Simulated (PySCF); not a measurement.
Gas-phase reaction: ZnH₂ + C₃H₇ (n-propyl) ⇌ ZnCH₃ + 2 CH₃

Energies from PySCF, thermal terms from the rigid-rotor harmonic-oscillator model, ideal gas at 1 bar. † marks an energy on the PBE0/def2-TZVP geometry and frequencies; other levels use their own. MP2 and CCSD(T) freeze the core. Open shells (unrestricted): C₃H₇ (n-propyl) (multiplicity 2), ZnCH₃ (multiplicity 2), CH₃ (multiplicity 2); the rest are closed-shell singlets. B3LYP is the form with VWN-RPA correlation. Zn: all electrons, no relativistic terms. No R ln 2 is added for the mirror-image form of C₃H₇ (n-propyl). ZnH₂, ZnCH₃: computed as isolated molecules; such fragments, hydroxides, amides, oligomers or adducts are transient or little studied in the gas. MP2 isn't extrapolated to the basis-set limit; its ΔH°(298 K) is 261.4 kJ in def2-SVP and 254.4 kJ in def2-TZVPP. CCSD(T) isn't extrapolated to the basis-set limit. The harmonic model lacks anharmonicity and excited electronic states, which grow with temperature; levels with a mode under 35 cm⁻¹ are left out. Internal rotation in C₃H₇ (n-propyl) is treated as a harmonic vibration of one conformer, which makes the entropy rough.

| level | ΔE electronic, kJ | ΔH°(298 K), kJ | ΔS°(298 K), J/K | ΔG°(1200 K), kJ |
|---|---|---|---|---|
| B3LYP/def2-TZVP† | 237 | 229 | 155 | 43 |
| CCSD(T)/def2-SVP† | 263 | 255 | 155 | 68 |
| M06-2X/def2-TZVP† | 244 | 235 | 155 | 49 |
| MP2/def2-TZVPP† | 263 | 254 | 155 | 68 |
| PBE/def2-SVP | 278 | 270 | 157 | 80 |
| PBE/def2-TZVP† | 258 | 249 | 155 | 63 |
| PBE0/def2-SVP† | 273 | 264 | 155 | 78 |
| LDA/def2-TZVP† | 339 | 330 | 155 | 144 |
| ωB97M-V/def2-TZVP† | 273 | 264 | 155 | 78 |
ΔH° is lowest at B3LYP/def2-TZVP† and highest at LDA/def2-TZVP†. No reference value is set beside these.
